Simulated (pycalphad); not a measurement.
CALPHAD calculation (pycalphad, COST 507 light-alloy database (1999)), 1 atm. The database dates from 1999; later assessments differ in places, in temperatures and in the compounds included. Phase fractions are per mole of atoms. Diffusion is slow at the low end, where real alloys seldom reach equilibrium.

### Question
Give the equilibrium state of Al-34.03Zn (wt.%) at 400 K.

### Answer
fcc, fraction 0.846, with 6.0 Zn wt.%; hcp (Zn), fraction 0.154, with 99.92 Zn wt.%.

### Question
Give the equilibrium state of Al-34.03Zn (wt.%) at 800 K.

### Answer
fcc, fraction 0.985, with 33.4 Zn wt.%; liquid, fraction 0.015, with 66.5 Zn wt.%.
